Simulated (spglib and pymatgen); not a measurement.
**CaCeV2O8 in I-4m2**

```cif
data_Ca2Ce2O16V4
_chemical_formula_sum 'Ca2 Ce2 V4 O16'
_space_group_name_H-M_alt 'I-4m2'
_space_group_IT_number 119
_space_group_name_Hall 'I -4 -2'
_cell_length_a 7.29666
_cell_length_b 7.29666
_cell_length_c 6.43076
_cell_angle_alpha 90.000
_cell_angle_beta 90.000
_cell_angle_gamma 90.000
loop_
_atom_site_label
_atom_site_type_symbol
_atom_site_symmetry_multiplicity
_atom_site_Wyckoff_symbol
_atom_site_fract_x
_atom_site_fract_y
_atom_site_fract_z
_atom_site_occupancy
Ca1 Ca 2 a 0.00000 0.00000 0.00000 1
Ce1 Ce 2 d 0.50000 0.00000 0.25000 1
V1 V 2 c 0.00000 0.50000 0.25000 1
V2 V 2 b 0.00000 0.00000 0.50000 1
O1 O 8 i 0.00000 0.32127 0.07054 1
O2 O 8 i 0.18788 0.00000 0.33279 1
```

**Question.** Decompose the zone-centre vibrations into irreducible representations and say which are IR or Raman active.

**Answer.** Point group -42m, 12 atoms in the primitive cell, 36 modes. Γ = 4A1 + 2A2 + 2B1 + 8B2 + 10E. Acoustic: B2 + E. IR active: 7B2 + 9E. Raman active: 4A1 + 2B1 + 7B2 + 9E. Silent: 2A2. (Labels as in phonopy's character tables, standard setting.)

The structure is the DFT-relaxed one (GGA, GGA+U or r2SCAN) of Materials Project entry mp-1227255. Worked out with spglib and pymatgen to 0.01 Å.
